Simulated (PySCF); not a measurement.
Gas-phase reaction: 2 SiHF = 2 SiH + F₂

Energies from PySCF, thermal terms from the rigid-rotor harmonic-oscillator model, ideal gas at 1 bar. † marks an energy on the PBE0/def2-TZVP geometry and frequencies; other levels use their own. CCSD(T) freezes the core. Open shells (unrestricted): SiH (multiplicity 2, electronic degeneracy 4); the rest are closed-shell singlets. Spin-orbit splitting is ignored; it lowers the true energy and changes the entropy of SiH. SiHF: computed as isolated molecules; such fragments, hydroxides, amides, oligomers or adducts are transient or little studied in the gas. CCSD(T) isn't extrapolated to the basis-set limit; its ΔH°(298 K) is 968.2 kJ in def2-SVP and 1027.5 kJ in def2-TZVPP. The harmonic model lacks anharmonicity and excited electronic states, which grow with temperature; levels with a mode under 35 cm⁻¹ are left out.

| level | ΔE electronic, kJ | ΔH°(298 K), kJ | ΔS°(298 K), J/K | ΔG°(1800 K), kJ |
|---|---|---|---|---|
| CCSD(T)/def2-SVP† | 976 | 968 | 121 | 745 |
| HF/def2-TZVP† | 1003 | 995 | 121 | 772 |
| M06-2X/def2-TZVP† | 1073 | 1066 | 121 | 843 |
| PBE/def2-SVP | 972 | 964 | 120 | 742 |
| PBE/def2-TZVP† | 1005 | 997 | 121 | 774 |
| PBE0/def2-QZVP† | 1032 | 1024 | 121 | 801 |
| PBE0/def2-TZVP | 1023 | 1016 | 121 | 793 |
| LDA/def2-TZVP† | 1079 | 1072 | 121 | 849 |
| ωB97M-V/def2-TZVP† | 1067 | 1059 | 121 | 836 |
ΔH° is lowest at PBE/def2-SVP and highest at LDA/def2-TZVP†. No reference value is set beside these.
